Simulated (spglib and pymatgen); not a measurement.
Space group F-43m (No. 216); a = b = c = 7.666 Å, α = β = γ = 90.00°

```
atom  site  symmetry       x       y       z
----  ----  --------  ------  ------  ------
La      4a      -43m  0.0000  0.0000  0.0000
Ce      4d      -43m  0.7500  0.7500  0.7500
Os     16e       .3m  0.3752  0.3752  0.3752
```

Question: What layers does a cut along (001) meet, and what is the surface unit cell?

Answer: Surface mesh 5.420 Å × 5.420 Å, angle 90.0°, area 29.38 Å². The stacking repeats (up to a lateral shift) every 3.833 Å. Layers (atoms within 0.1 Å grouped), per mesh:

```tsv
layer	height (Å)	atoms	gap to next (Å)
1	0.00	Os2	0.96
2	0.96	La	0.96
3	1.91	Os2	0.96
4	2.87	Ce	0.96
```

Coordinates from mp-1222924 of the Materials Project (computed, not measured). (spglib and pymatgen; tolerance 0.01 Å.)
